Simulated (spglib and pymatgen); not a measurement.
**NaLaCuTe₄ in P4/nmm**

```cif
data_Cu2La2Na2Te8
_chemical_formula_sum 'Na2 La2 Cu2 Te8'
_space_group_name_H-M_alt 'P4/nmm :1'
_space_group_IT_number 129
_space_group_name_Hall 'P 4ab 2ab -1ab'
_cell_length_a 4.45723
_cell_length_b 4.45723
_cell_length_c 19.92708
_cell_angle_alpha 90.000
_cell_angle_beta 90.000
_cell_angle_gamma 90.000
loop_
_space_group_symop_operation_xyz
  'x, y, z'
  '-y+1/2, x+1/2, z'
  '-x, -y, z'
  'y+1/2, -x+1/2, z'
  'x+1/2, -y+1/2, -z'
  '-y, -x, -z'
  '-x+1/2, y+1/2, -z'
  'y, x, -z'
  '-x+1/2, -y+1/2, -z'
  'y, -x, -z'
  'x+1/2, y+1/2, -z'
  '-y, x, -z'
  '-x, y, z'
  'y+1/2, x+1/2, z'
  'x, -y, z'
  '-y+1/2, -x+1/2, z'
loop_
_atom_site_label
_atom_site_type_symbol
_atom_site_symmetry_multiplicity
_atom_site_Wyckoff_symbol
_atom_site_fract_x
_atom_site_fract_y
_atom_site_fract_z
_atom_site_occupancy
Na1 Na 2 c 0.00000 0.50000 0.12428 1
La1 La 2 c 0.50000 0.00000 0.39248 1
Cu1 Cu 2 a 0.00000 0.00000 0.00000 1
Te1 Te 4 f 0.00000 0.00000 0.26361 1
Te2 Te 2 c 0.50000 0.00000 0.07809 1
Te3 Te 2 c 0.00000 0.50000 0.43876 1
```

Q: How many optical modes are there at Γ, of which symmetry, and which show in IR and Raman spectra?

A: Point group 4/mmm, 14 atoms in the primitive cell, 42 modes. Γ = 5A1g + 2B1g + 7Eg + 6A2u + B2u + 7Eu. Acoustic: A2u + Eu. IR active: 5A2u + 6Eu. Raman active: 5A1g + 2B1g + 7Eg. Silent: B2u. (Labels as in phonopy's character tables, standard setting.)

Coordinates from mp-1209963 of the Materials Project (computed, not measured). Worked out with spglib and pymatgen to 0.01 Å.
